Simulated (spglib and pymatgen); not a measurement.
RbInBr4 in Pnna

Space group Pnna (No. 52); a = 8.1797 Å, b = 10.7084 Å, c = 10.6799 Å, α = β = γ = 90.00°

| atom | site | symmetry | x | y | z |
|---|---|---|---|---|---|
| Rb | 4d | 2.. | 0.6801 | 0.2500 | 0.2500 |
| In | 4c | ..2 | 0.2500 | 0.0000 | 0.1816 |
| Br | 8e | 1 | 0.3405 | 0.1843 | 0.0510 |
| Br | 8e | 1 | 0.0063 | 0.0458 | 0.3199 |

**Question.** Do the factor-group analysis of the Γ-point phonons.

**Answer.** Point group mmm, 24 atoms in the primitive cell, 72 modes. Γ = 8Ag + 9B1g + 10B2g + 9B3g + 8Au + 9B1u + 10B2u + 9B3u. Acoustic: B1u + B2u + B3u. IR active: 8B1u + 9B2u + 8B3u. Raman active: 8Ag + 9B1g + 10B2g + 9B3g. Silent: 8Au. (Labels as in phonopy's character tables, standard setting.)

The structure is the DFT-relaxed one (GGA, GGA+U or r2SCAN) of Materials Project entry mp-1209271. (spglib and pymatgen; tolerance 0.01 Å.)
